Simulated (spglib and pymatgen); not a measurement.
**CeCuSi2Pd structure problem**

```
CELL_PARAMETERS angstrom
     -2.07296     2.07296     4.98201
      2.07296    -2.07296     4.98201
      2.07296     2.07296    -4.98201
ATOMIC_POSITIONS crystal
  Ce 0.50000 0.50000 0.00000
  Si 0.11926 0.11926 0.00000
  Si 0.88074 0.88074 0.00000
  Cu 0.75000 0.25000 0.50000
  Pd 0.25000 0.75000 0.50000
```

Task: Compute the reciprocal basis b1, b2, b3 (a_i·b_j = 2π δ_ij).

Result: rows in 1/Å:
```
0.0000  1.5155  0.6306
1.5155  0.0000  0.6306
1.5155  1.5155  0.0000
```

Zone volume 2.897 Å⁻³.

Task: How many irreducible k-points remain of a Γ-centred 8×8×8 mesh, with time reversal?

Result: 59 of 512.

The structure is the DFT-relaxed one (GGA, GGA+U or r2SCAN) of Materials Project entry mp-1226625. (spglib and pymatgen; tolerance 0.01 Å.)
